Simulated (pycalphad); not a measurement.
Computed with pycalphad from the COST 507 light-alloy database (1999), at 1 atm. The data set is of 1999 and partly superseded. Phase fractions are per mole of atoms.

Problem. Give the equilibrium state of Al-0.1241Fe (wt.%) at 850 K.

Solution. 
```
T = 850.00 K, P = 101325 Pa, N = 1 mol of atoms
G = -33032 J/mol, H = 15320 J/mol, S = 56.89 J/(mol K)  (SER reference)
chemical potentials (J/mol): Al -32971, Fe -135218
phase             fraction      x(Al)      x(Fe)
FCC_A1              0.9979     0.9999   9.34e-05
AL13FE4             0.0021     0.7632     0.2368
```

Database names, with the compositions (at.%) that they take in these runs: AL13FE4: Al 76 Fe 24. FCC_A1 is fcc.
